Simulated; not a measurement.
**Preparing Rb2LiBiF6 (Fm-3m) as a host crystal**

Before any defect goes in: Rb2LiBiF6 (Fm-3m) at rest, and how it screens a charge.

Main program and level: unnamed code; plane-wave PAW DFT, PBEsol; relaxation of the host's cell and atoms; PAW set soft_1, in the first sound run; inputs show where later runs differ.

## 1. Set-up

It takes space group Fm-3m (No. 225, cubic). The conventional cell has a = 8.853 Å, b = 8.853 Å, c = 8.853 Å, α = 90.00°, β = 90.00°, γ = 90.00°. Nearest to Rb lie 12 F at 3.13 Å. Nearest to Li lie 6 F at 2.15 Å. Nearest to Bi lie 6 F at 2.28 Å. Nearest to F lie 1 Li at 2.15 Å and 1 Bi at 2.28 Å and 4 Rb at 3.13 Å. Farther neighbours and most contacts between anions are not listed.

## 2. Host cell relaxation

Cell and atoms are relaxed together, until forces and stress fall under their thresholds.

cell/input.yaml reads:

```yaml
crystal:
  lattice:
    - [0.0, 4.426621, 4.426621]
    - [4.426621, 0.0, 4.426621]
    - [4.426621, 4.426621, 0.0]
  atoms:
    - { symbol: Rb, position: [0.25, 0.25, 0.25] }
    - { symbol: Rb, position: [0.75, 0.75, 0.75] }
    - { symbol: Li, position: [0.5, 0.5, 0.5] }
    - { symbol: Bi, position: [0.0, 0.0, 0.0] }
    - { symbol: F, position: [0.257514, 0.257514, 0.742486] }
    - { symbol: F, position: [0.257514, 0.742486, 0.742486] }
    - { symbol: F, position: [0.742486, 0.742486, 0.257514] }
    - { symbol: F, position: [0.257514, 0.742486, 0.257514] }
    - { symbol: F, position: [0.742486, 0.257514, 0.742486] }
    - { symbol: F, position: [0.742486, 0.257514, 0.257514] }
basis:
  ecutwfc: 420
  xc_grid: 2
hamiltonian:
  xc: pbesol
  pseudopotentials: { kind: paw, paw: { folder: soft_1 }, xc_functional: pbe }
kpoints:
  mp_grid: { grid: [6, 6, 6] }
scf:
  occupations: { method: fixed }
  max_iter: 100
relax:
  f_tol: 0.005
  max_steps: 60
  cell: {}
output:
  forces: true
  stress: true
checkpoint:
  write: "../cell.run"
  compress: false
  write_wavefunctions: false
  write_every: 100000
```

On the command line:

```bash
dft run input.yaml --threads 4 --pin off --max-ram 15073MiB --backend cpu --events-out ev --progress --plain --runs-dir out
```

Numbers of over 12 decimals in the logs are rounded to 6 here.

Output:

```text
[... repeated set-up lines and file paths are left out, and long positions are rounded to six places ...]
Engine: dft, aarch64-unknown-linux-gnu
Pseudopotentials: kind: paw
Pseudopotential: Rb, paw, valence charge 9, recommended cutoff 420 eV (normal), soft_1/Rb.paw
Pseudopotential: Li, paw, valence charge 3, recommended cutoff 420 eV (normal), soft_1/Li.paw
Pseudopotential: Bi, paw, valence charge 15, recommended cutoff 420 eV (normal), soft_1/Bi.paw
Pseudopotential: F, paw, valence charge 7, recommended cutoff 420 eV (normal), soft_1/F.paw
Functional definition: PBEsol
  exchange = pbesol_x
  correlation = pbesol_c
Crystal: 10 atoms, lattice volume = 173.479 Å³
Basis set: ecut = 420 eV, 3383 PW (Γ), exchange–correlation on 90×90×90 points (8 copies of the dense FFT grid, shifted against one another)
Bands: 49, of which v1, the nominal top of the filled ones, is band 39 counted from 1 (38 counted from 0)
Symmetry: 48 space group operations
Space group: Fm-3m (ITA 225), of the structure as read, at distance tolerance 5.6e-5 Å
k-points: 16 of 216
Non-local potential: Rb, projectors of the file, l = 0: 3, l = 1: 2, l = 2: 2
Non-local potential: Li, projectors of the file, l = 0: 3, l = 1: 2, l = 2: 1
Non-local potential: Bi, projectors of the file, l = 0: 2, l = 1: 2, l = 2: 2, l = 3: 1
Non-local potential: F, projectors of the file, l = 0: 2, l = 1: 2, l = 2: 1
PAW form: soft (Blöchl's): semilocal exchange-correlation on the pseudo side does not see the compensation charge
PAW frozen core: Rb, regenerated for the run's functional, and the local potential with it (the file was generated under x = pbe(κ = 0.804, μ = 0.219515), c = pbe(β = 0.066725))
PAW frozen core: Bi, regenerated for the run's functional, and the local potential with it (the file was generated under x = pbe(κ = 0.804, μ = 0.219515), c = pbe(β = 0.066725))
PAW frozen core: F, regenerated for the run's functional, and the local potential with it (the file was generated under x = pbe(κ = 0.804, μ = 0.219515), c = pbe(β = 0.066725))
PAW one-centre angular grid: Rb, 110 points (default); XC on 64 Gauss nodes
PAW one-centre angular grid: Li, 110 points (default); XC on 64 Gauss nodes
PAW one-centre angular grid: Bi, 590 points (default); XC on 64 Gauss nodes
PAW one-centre angular grid: F, 110 points (default); XC on 64 Gauss nodes
Initial density: superposition of atomic densities (chi_scale 0.1, normalization cell, long waves kept (reshape's long-wave potential 0.02 eV rms))
Initial wavefunctions: pseudopotential atomic-orbital guess
Functional: x = pbesol(κ = 0.804, μ = 0.123457), c = pbesol(β = 0.046)
SCF iter   1: F=—  HF=-23701.782804 eV  |F-HF|=—  |Δ(HF+E_count)|=         —  Δρ=1.33e-1  dr2=2.74e1  ethr=3.10e-3  ⟨swp⟩=5.0  Hψ=2979  notcnv=0  defer=113
preconditioner: auto → Resta (q_TF=auto, 2.388 Å⁻¹)  ε∞=3.6  [insulator: Δε(μ)=2.967 eV  Ē_g=13.639 eV  n_scr=50 (ndim 8)  ℏωp=22.2 eV  f_vac=0.000  ε∞_Penn≈3.6]
SCF iter   2: F=—  HF=-23695.021829 eV  |F-HF|=—  |Δ(HF+E_count)|=    6.76e0  Δρ=5.39e-2  dr2=3.70e0  ethr=3.10e-3  ⟨swp⟩=3.4  Hψ=1912  notcnv=0  defer=111
SCF iter   3: F=—  HF=-23694.205601 eV  |F-HF|=—  |Δ(HF+E_count)|=   8.16e-1  Δρ=1.71e-2  dr2=9.06e-1  ethr=3.10e-3  ⟨swp⟩=2.0  Hψ=1232  notcnv=0  defer=96
automatic band count: iteration 3 solves 48 bands in place of 49: the levels show a gap, and the empty bands left out lie too high to hold charge; the band table lists the bands solved (type scf.n_extra_bands for more)
SCF iter   4: F=—  HF=-23693.914947 eV  |F-HF|=—  |Δ(HF+E_count)|=   2.91e-1  Δρ=4.54e-3  dr2=5.01e-2  ethr=1.16e-3  ⟨swp⟩=2.8  Hψ=1448  notcnv=0  defer=69
automatic band count: iteration 4 solves 46 bands in place of 48: the levels show a gap, and the empty bands left out lie too high to hold charge; the band table lists the bands solved (type scf.n_extra_bands for more)
SCF iter   5: F=—  HF=-23693.912262 eV  |F-HF|=—  |Δ(HF+E_count)|=   2.69e-3  Δρ=1.02e-3  dr2=2.09e-3  ethr=6.42e-5  ⟨swp⟩=3.0  Hψ=1391  notcnv=0  defer=73
SCF iter   6: F=—  HF=-23693.912663 eV  |F-HF|=—  |Δ(HF+E_count)|=   4.01e-4  Δρ=2.64e-4  dr2=1.26e-4  ethr=2.69e-6  ⟨swp⟩=2.9  Hψ=1409  notcnv=0  defer=73
SCF iter   7: F=—  HF=-23693.912725 eV  |F-HF|=—  |Δ(HF+E_count)|=   6.28e-5  Δρ=5.49e-5  dr2=8.08e-6  ethr=1.62e-7  ⟨swp⟩=2.0  Hψ=1128  notcnv=0  defer=73
SCF iter   8: F=—  HF=-23693.912843 eV  |F-HF|=—  |Δ(HF+E_count)|=   1.18e-4  Δρ=1.39e-5  dr2=6.25e-7  ethr=1.04e-8  ⟨swp⟩=2.0  Hψ=1352  notcnv=0  defer=60
SCF iter   9: F=-23693.912844 eV  HF=-23693.912844 eV  |F-HF|=1.77e-8  |Δ(HF+E_count)|=   1.85e-7  Δρ=2.54e-6  dr2=1.62e-8  ethr=1.28e-10  ⟨swp⟩=4.1  Hψ=2658  notcnv=0
SCF 1 converged in 9 iterations: F = -23693.912844 eV  dr2 = 1.62e-8
  greatest PAW one-centre occupation: 0.999 electrons in one spin orbital (limit 2), on the Li atom at site 2 (counted from 0), in its partial waves of l = 0
relax step   1: F+E_penalty+E_count = -23693.91284358 eV  Δ(F+E_penalty+E_count) = +0.000e0 eV  max|allowed force component| = 1.667e-1 eV/Å  Δτ_max = 0.0000 Å  P = -2.495 GPa  Ω = 173.479 Å³  (9 SCF iters, dr2 threshold 1.00e-7 eV, accepted)
[... the SCF cycles and remarks between the steps are left out from here to the last step ...]
relax step   2: F+E_penalty+E_count = -23693.97509259 eV  Δ(F+E_penalty+E_count) = -6.225e-2 eV  max|allowed force component| = 3.304e-1 eV/Å  Δτ_max = 0.0085 Å  P = +0.710 GPa  Ω = 164.897 Å³  energy of the carried Pulay correction = +1.414e-2 eV  (6 SCF iters, dr2 threshold 1.00e-6 eV, accepted)
relax step   3: F+E_penalty+E_count = -23693.99914269 eV  Δ(F+E_penalty+E_count) = -2.405e-2 eV  max|allowed force component| = 9.388e-3 eV/Å  Δτ_max = 0.0245 Å  P = -0.042 GPa  Ω = 164.009 Å³  energy of the carried Pulay correction = +1.565e-2 eV  (5 SCF iters, dr2 threshold 1.00e-6 eV, accepted)
relax step   4: F+E_penalty+E_count = -23693.99975235 eV  Δ(F+E_penalty+E_count) = -6.097e-4 eV  max|allowed force component| = 3.077e-5 eV/Å  Δτ_max = 0.0016 Å  P = +0.005 GPa  Ω = 163.698 Å³  energy of the carried Pulay correction = +1.618e-2 eV  (5 SCF iters, dr2 threshold 5.51e-9 eV, accepted)
relax step   5: F+E_penalty+E_count = -23693.98892423 eV  Δ(F+E_penalty+E_count) = +1.083e-2 eV  max|allowed force component| = 4.952e-4 eV/Å  Δτ_max = 0.0000 Å  P = -0.155 GPa  Ω = 163.698 Å³  stress off target by 1.55e-1 GPa  SCF on the basis re-selected at this cell (its energy is not comparable with the rows above)  (6 SCF iters)
relax step   6: F+E_penalty+E_count = -23693.99030151 eV  Δ(F+E_penalty+E_count) = -1.377e-3 eV  max|allowed force component| = 1.894e-3 eV/Å  Δτ_max = 0.0018 Å  P = +0.009 GPa  Ω = 163.057 Å³  energy of the carried Pulay correction = +1.076e-3 eV  (5 SCF iters, dr2 threshold 6.03e-8 eV, accepted)
iter 1 solved again at ethr=8.81e-8 eV; its pass at ethr=3.10e-3 eV (dr2=6.87e-5 eV) is discarded
SCF iter   1: F=—  HF=-23693.989224 eV  |F-HF|=—  |Δ(HF+E_count)|=         —  Δρ=2.49e-5  dr2=1.43e-7  ethr=8.81e-8  ⟨swp⟩=3.3  Hψ=5037  notcnv=0  defer=122
SCF iter   2: F=—  HF=-23693.989364 eV  |F-HF|=—  |Δ(HF+E_count)|=   1.40e-4  Δρ=1.11e-5  dr2=4.80e-8  ethr=1.84e-10  ⟨swp⟩=2.9  Hψ=1425  notcnv=0  defer=116
SCF iter   3: F=—  HF=-23693.989364 eV  |F-HF|=—  |Δ(HF+E_count)|=   2.71e-8  Δρ=4.69e-6  dr2=5.42e-9  ethr=6.16e-11  ⟨swp⟩=2.1  Hψ=1028  notcnv=0  defer=116
SCF iter   4: F=—  HF=-23693.989364 eV  |F-HF|=—  |Δ(HF+E_count)|=   4.25e-9  Δρ=2.69e-7  dr2=1.04e-10  ethr=6.94e-12  ⟨swp⟩=2.0  Hψ=1228  notcnv=0  defer=116
SCF iter   5: F=-23693.989364 eV  HF=-23693.989364 eV  |F-HF|=2.91e-11  |Δ(HF+E_count)|=  5.09e-11  Δρ=8.29e-8  dr2=8.31e-12  ethr=1.00e-12  ⟨swp⟩=4.0  Hψ=2720  notcnv=0
SCF 7 converged in 5 iterations: F = -23693.989364 eV  dr2 = 8.31e-12
relax step   7: F+E_penalty+E_count = -23693.98936446 eV  Δ(F+E_penalty+E_count) = +9.370e-4 eV  max|allowed force component| = 1.837e-3 eV/Å  Δτ_max = 0.0000 Å  P = +0.001 GPa  Ω = 163.057 Å³  stress off target by 6.52e-4 GPa  SCF on the basis re-selected at this cell (its energy is not comparable with the rows above)  (5 SCF iters)
basis re-selected at this cell: Δ(F+E_penalty+E_count) = +9.370e-4 eV, ΔP = -0.009 GPa vs the last step (what re-selecting the basis moved, of the pressure what is left beyond the Pulay correction that the steps carried, after the strain that the cell walked [...]
SCF converged after 5 iterations
Free energy (F): -23693.989364 eV
Harris-Foulkes:  -23693.989364 eV  (|F-HF|=2.91e-11)
Internal energy: -23693.989364 eV  (E = F + TS)
E sigma→0 (E₀):  -23693.989364 eV
Fermi energy:    4.083740 eV
--- Per-component energies (eV) ---
  E_band       = -534.259009
  E_kinetic    = 1814.180668
  E_local      = -6211.420513  (includes V_loc(G=0)·N_el)
  E_nonlocal   = 1294.812079
  E_hartree    = 2191.401454
  E_xc         = -865.288316
  E_vxc        = -993.339086  (∫ρ·V_xc dr)
  E_paw        = -16861.465624  (= ΣΔE_a)
  E_vpaw       = -821.299553  (= ΣTr[D̂ρ^β])
  E_aug_tail   = 0.004514  (compensation charges beyond the density's cutoff)
  E_ewald      = -5056.805419
  E_core_change = 0.591793  (= ΣΔE_core)
  E_smearing   = -0.000000  (= −TS)
  E_closure    = 0.000000  (closes the sum)
  Σ components = -23693.989364   (vs F -23693.989364, Δ=0.00e0)
--- Forces (eV/Å), atoms counted from 1 ---
  atom   1  Rb     0.00000000    -0.00000000    -0.00000000
  atom   2  Rb    -0.00000000     0.00000000     0.00000000
  atom   3  Li     0.00000000    -0.00000000    -0.00000000
  atom   4  Bi    -0.00000000    -0.00000000    -0.00000000
  atom   5  F      0.00000000     0.00000000     0.00183665
  atom   6  F     -0.00183665     0.00000000    -0.00000000
  atom   7  F     -0.00000000    -0.00000000    -0.00183665
  atom   8  F      0.00000000     0.00183665    -0.00000000
  atom   9  F     -0.00000000    -0.00183665     0.00000000
  atom  10  F      0.00183665    -0.00000000     0.00000000
  max |Σ_I F_I| component: 1.52e-18 eV/Å
--- Stress (GPa, compression-positive) ---
        0.000652      -0.000000      -0.000000
       -0.000000       0.000652       0.000000
       -0.000000      -0.000000       0.000652
  P = ⅓ Tr σ = 0.0007 GPa (0.007 kbar)
--- Relaxed structure (5 steps of the walk, 5 accepted, 2 SCFs on fresh bases) ---
  F+E_penalty+E_count = -23693.98936446 eV   max|allowed force component| = 1.837e-3 eV/Å   (the final SCF, on the basis selected at the relaxed cell)
  cell:  # Å, volume = 163.0568 Å³
    - [0, 4.336137, 4.336137]
    - [4.336137, 0, 4.336137]
    - [4.336137, 4.336137, 0]
  atoms:
    - { symbol: Rb, position: [0.25, 0.25, 0.25] }
    - { symbol: Rb, position: [0.75, 0.75, 0.75] }
    - { symbol: Li, position: [0.5, 0.5, 0.5] }
    - { symbol: Bi, position: [0, 0, 0] }
    - { symbol: F, position: [0.259706, 0.259706, 0.740294] }
    - { symbol: F, position: [0.259706, 0.740294, 0.740294] }
    - { symbol: F, position: [0.740294, 0.740294, 0.259706] }
    - { symbol: F, position: [0.259706, 0.740294, 0.259706] }
    - { symbol: F, position: [0.740294, 0.259706, 0.740294] }
    - { symbol: F, position: [0.740294, 0.259706, 0.259706] }
```

Run time: 11 s. Hardware: 4 threads of Arm Neoverse V2, shared host; peak memory 0.6 GiB.

Step by step:

| step | energy less that of the first step (eV) | largest force component (eV/Å) | pressure (GPa) | volume (Å³) |
| --- | --- | --- | --- | --- |
| 1 | 0.0000 | 0.1667 | -2.49 | 173.48 |
| 2 | -0.0622 | 0.3304 | 0.71 | 164.90 |
| 3 | -0.0863 | 0.0094 | -0.04 | 164.01 |
| 4 | -0.0869 | 0.0000 | 0.01 | 163.70 |
| 5 | -0.0761 | 0.0005 | -0.16 | 163.70 |
| 6 | -0.0775 | 0.0019 | 0.01 | 163.06 |
| 7* | -0.0765 | 0.0018 | 0.00 | 163.06 |

Relaxation steps marked * repeat the geometry before them on a plane-wave basis chosen anew for their cell, so energy and pressure can jump there. The log counts 2 steps on a newly chosen plane-wave basis, not all of them marked here; energy and pressure can jump at such steps.

The run keeps the 48 symmetry operations that it works with, so distortions that break them were not tested.

| conventional cell, symmetrised | before | after | change |
| --- | --- | --- | --- |
| a (Å) | 8.853 | 8.672 | -2.0 % |
| b (Å) | 8.853 | 8.672 | -2.0 % |
| c (Å) | 8.853 | 8.672 | -2.0 % |
| volume (Å³/atom) | 17.35 | 16.31 | -6.0 % |

The atoms that moved most (Å, as changes of fractional coordinates times the final cell):

| atom | dx | dy | dz | length |
| --- | --- | --- | --- | --- |
| F7 | 0.000 | 0.000 | -0.019 | 0.019 |
| F6 | -0.019 | 0.000 | 0.000 | 0.019 |
| F9 | 0.000 | -0.019 | 0.000 | 0.019 |
| F8 | 0.000 | 0.019 | 0.000 | 0.019 |
| F10 | 0.019 | 0.000 | 0.000 | 0.019 |
| F5 | 0.000 | 0.000 | 0.019 | 0.019 |

Numbers from this step:

| Quantity | Value |
| --- | --- |
| pressure | 6.52e-4 GPa |

The relaxation ends with a largest force component of 0.0018 eV/Å and a pressure of 0.00 GPa.

## 3. Dielectric tensors of the host

The response to a uniform electric field gives the electronic dielectric tensor.

This step: plane-wave PAW DFPT, PBEsol; dielectric tensors, Born charges and zone-centre modes of the host; PAW set soft_1.

eps/input.yaml reads:

```yaml
crystal:
  lattice:
    - [0.0, 4.3361369359, 4.3361369359]
    - [4.3361369359, 0.0, 4.3361369359]
    - [4.3361369359, 4.3361369359, 0.0]
  atoms:
    - { symbol: Rb, position: [0.25, 0.25, 0.25] }
    - { symbol: Rb, position: [0.75, 0.75, 0.75] }
    - { symbol: Li, position: [0.5, 0.5, 0.5] }
    - { symbol: Bi, position: [0.0, 0.0, 0.0] }
    - { symbol: F, position: [0.2597060073, 0.2597060073, 0.7402939927] }
    - { symbol: F, position: [0.2597060073, 0.7402939927, 0.7402939927] }
    - { symbol: F, position: [0.7402939927, 0.7402939927, 0.2597060073] }
    - { symbol: F, position: [0.2597060073, 0.7402939927, 0.2597060073] }
    - { symbol: F, position: [0.7402939927, 0.2597060073, 0.7402939927] }
    - { symbol: F, position: [0.7402939927, 0.2597060073, 0.2597060073] }
basis:
  ecutwfc: 420
hamiltonian:
  xc: pbesol
  pseudopotentials: { kind: paw, paw: { folder: soft_1 }, xc_functional: pbe }
kpoints:
  mp_grid: { grid: [5, 5, 5] }
scf:
  occupations: { method: fixed }
  max_iter: 100
phonons:
  method: dfpt
  dielectric: true
  rigid_motions: translations
```

Output:

```text
[...]
Crystal: 10 atoms, lattice volume = 163.057 Å³
Basis set: ecut = 420 eV, 3143 PW (Γ), exchange–correlation on 90×90×90 points (8 copies of the dense FFT grid, shifted against one another)
Bands: 49, of which v1, the nominal top of the filled ones, is band 39 counted from 1 (38 counted from 0)
Symmetry: 48 space group operations
k-points: 63 of 125 (irreducible under 1 space group operation, time reversal used)
[...]
SCF iter   1: F=—  HF=-23701.603895 eV  |F-HF|=—  |Δ(HF+E_count)|=         —  Δρ=1.34e-1  dr2=2.61e1  ethr=3.10e-3  ⟨swp⟩=5.0  Hψ=11684  notcnv=0  defer=475
[...]
SCF iter  11: F=-23693.989071 eV  HF=-23693.989071 eV  |F-HF|=1.09e-11  |Δ(HF+E_count)|=  4.00e-10  Δρ=9.76e-8  dr2=1.21e-11  ethr=1.00e-12  ⟨swp⟩=16.3  Hψ=22230  notcnv=0
SCF 1 converged in 11 iterations: F = -23693.989071 eV  dr2 = 1.21e-11
[...]
NSCF: frozen V_eff on 10 k-points
DFPT response loops at Γ: preconditioner auto → none (the input reference at scf.mixing.eps_inf says where Resta's filter doesn't serve); β = 0.50; Broyden in place of MSR1
SCF converged after 11 iterations
Free energy (F): -23693.989071 eV
[...]
Internal energy: -23693.989071 eV  (E = F + TS)
E sigma→0 (E₀):  -23693.989071 eV
Fermi energy:    4.058287 eV
[...]
--- Band table (eV; the first three rows and the last of 63) ---
[...]
[... further k-points left out ...]
--- Phonons (Γ-DFPT): 5 representative perturbations + reference, on 63 of 125 k-points (Σ response iterations 20) ---
  k mesh reduced under 1 symmetry operation, with k and −k counted as one. Each operation leaves every solved perturbation unchanged. A smaller set is not considered because the run solves the response to a homogeneous field
  ASR residual: 5.935e-5 → 0.000e0 eV/Å²; symmetrization residual: 5.190e-6 eV/Å²
  ASR residual per site (eV/Å²): 1.43e-5 1.43e-5 1.12e-5 5.94e-5 4.19e-5 4.19e-5 4.19e-5 4.19e-5 4.19e-5 4.19e-5
  Γ frequencies (cm⁻¹): 0.00 0.00 0.00 11.29 11.29 11.29 71.79 71.79 71.79 74.33 74.33 74.33 107.94 107.94 107.94 122.76 122.76 122.76 190.04 190.04 190.04 215.66 215.66 215.66 340.62 340.62 342.98 342.98 342.98 461.02
  ε∞ (high-frequency dielectric tensor):
        2.498166     0.000000     0.000000
       -0.000000     2.498166    -0.000000
       -0.000000     0.000000     2.498166
  ε⁰ (static dielectric tensor: ions relaxed, cell fixed):
       13.385600    -0.000000     0.000000
       -0.000000    13.385600     0.000000
        0.000000     0.000000    13.385600
  ε⁰ − ε∞ (ionic part):
       10.887434    -0.000000     0.000000
       -0.000000    10.887434     0.000000
        0.000000     0.000000    10.887434
  softest optical mode at Γ: 11.29 cm⁻¹; the repairs (sum rule, projections) moved no ω² at Γ by more than (2.59 cm⁻¹)²
  Born effective charges Z* (e; rows j = field, columns β = displacement):
    site 0:
         1.23780   -0.00000    0.00000
         0.00000    1.23780    0.00000
        -0.00000    0.00000    1.23780
    site 1:
         1.23780   -0.00000    0.00000
         0.00000    1.23780    0.00000
        -0.00000    0.00000    1.23780
    site 2:
         1.39865   -0.00000   -0.00000
         0.00000    1.39865    0.00000
         0.00000    0.00000    1.39865
    site 3:
         3.57666    0.00000   -0.00000
        -0.00000    3.57666   -0.00000
         0.00000   -0.00000    3.57666
    site 4:
        -0.83591   -0.00000    0.00000
         0.00000   -0.83591    0.00000
         0.00000    0.00000   -2.05364
    site 5:
        -2.05364   -0.00000    0.00000
         0.00000   -0.83591    0.00000
        -0.00000    0.00000   -0.83591
    site 6:
        -0.83591   -0.00000    0.00000
         0.00000   -0.83591    0.00000
        -0.00000    0.00000   -2.05364
    site 7:
        -0.83591   -0.00000    0.00000
         0.00000   -2.05364    0.00000
        -0.00000    0.00000   -0.83591
    site 8:
        -0.83591   -0.00000    0.00000
         0.00000   -2.05364    0.00000
        -0.00000    0.00000   -0.83591
    site 9:
        -2.05364   -0.00000   -0.00000
         0.00000   -0.83591    0.00000
         0.00000    0.00000   -0.83591
  Z* charge neutrality: 4.239e-5 e pre-enforcement
  k-mesh period / interband length: 30.7 Å / 1.01 Å = 30.22 at k = (0.0000, 0.4000, 0.4000), direct gap 5.364 eV — 14 or more, which is no proof of convergence
  optical modes at Γ without the LO–TO term, one row a degenerate level:
      ω (cm⁻¹)  modes    IR ((D/Å)²/amu)
         11.29      3             0.0000
[...]
optical modes at Γ + LO–TO along q̂ = [1.0000, 0.0000, 0.0000]:
      ω (cm⁻¹)  modes    IR ((D/Å)²/amu)
[...]
optical modes at Γ + LO–TO along q̂ = [0.0000, 1.0000, 0.0000]:
      ω (cm⁻¹)  modes    IR ((D/Å)²/amu)
[...]
optical modes at Γ + LO–TO along q̂ = [0.0000, 0.0000, 1.0000]:
      ω (cm⁻¹)  modes    IR ((D/Å)²/amu)
[...]
74.33      2             4.1854
         90.65      1             0.1162
        107.94      3             0.0000
        122.76      2             1.1126
        126.34      1             0.0494
        190.04      3             0.0000
        215.66      2            38.3015
        336.01      1             1.1954
        340.62      2             0.0000
        342.98      2             1.1596
        405.99      1            21.0185
        461.02      1             0.0000
```

Elapsed: 2.4 min, on 4 threads; peak memory 2.2 GiB; 9.4 min of CPU time.

Electronic dielectric tensor:

```
2.50 0.00 0.00
0.00 2.50 0.00
0.00 0.00 2.50
```

Static dielectric tensor:

```
13.39  0.00  0.00
 0.00 13.39  0.00
 0.00  0.00 13.39
```

The electronic dielectric tensor is isotropic, 2.50. The static dielectric tensor is isotropic, 13.39.

(Part 1 of 3 ends here.)

[Logs are printed without paths, hosts, clocks, repeated set-up lines and the standing remarks that a program may print on its own settings, such as how far it seeks lower states.]

[Hosts, paths, dates, database ids (printed as entryN), source tags and the programs' standing remarks are cut or masked in the printed files.]

[Runs of the host that timed out are not shown.]

[For some hosts the program warned that the k-mesh of the response run may be too coarse for force constants and the static dielectric constant; such warnings are not always shown.]
